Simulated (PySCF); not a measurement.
Gas-phase reaction: 5 PH2 + 3 OH ⇌ HPO3 + 4 PH3

Method: PySCF energies plus ideal-gas RRHO corrections (1 bar). † marks an energy on the PBE0/def2-TZVP geometry and frequencies; other levels use their own. MP2 and CCSD(T) freeze the core. 6-31G* has spherical d functions here. Open shells (unrestricted): PH2 (multiplicity 2), OH (multiplicity 2, electronic degeneracy 4); the rest are closed-shell singlets. Spin-orbit splitting is ignored; it lowers the true energy and changes the entropy of OH. B3LYP is the form with VWN-RPA correlation. PH2, HPO3: computed as isolated molecules; such fragments, hydroxides, amides, oligomers or adducts are transient or little studied in the gas. MP2 isn't extrapolated to the basis-set limit; its ΔH°(298 K) is -1346.8 kJ in def2-SVP and -1519.0 kJ in def2-TZVPP. CCSD(T) isn't extrapolated to the basis-set limit; its ΔH°(298 K) is -1241.8 kJ in def2-SVP and -1395.2 kJ in def2-TZVPP. The harmonic model lacks anharmonicity and excited electronic states, which grow with temperature; levels with a mode under 35 cm⁻¹ are left out. Internal rotation in HPO3 is treated as a harmonic vibration of one conformer, which makes the entropy rough.

```csv
level,"ΔE electronic, kJ","ΔH°(298 K), kJ","ΔS°(298 K), J/K","ΔG°(2500 K), kJ"
B3LYP/def2-TZVP†,-1425,-1378,-495,-132
BLYP/def2-TZVP†,-1444,-1397,-495,-151
CCSD(T)/def2-TZVPP†,-1442,-1395,-495,-150
HF/6-31G*,-840,-784,-498,484
MP2/def2-SVP†,-1394,-1347,-495,-101
PBE/def2-TZVP†,-1512,-1465,-495,-220
PBE0/def2-QZVP†,-1436,-1388,-495,-143
PBE0/def2-SVP†,-1359,-1312,-495,-66
PBE0/def2-TZVP,-1442,-1395,-495,-149
ωB97M-V/def2-TZVP†,-1515,-1468,-495,-223
ωB97X-V/def2-TZVP†,-1499,-1452,-495,-207
```
ΔH° is lowest at ωB97M-V/def2-TZVP† and highest at HF/6-31G*. No reference value is set beside these.
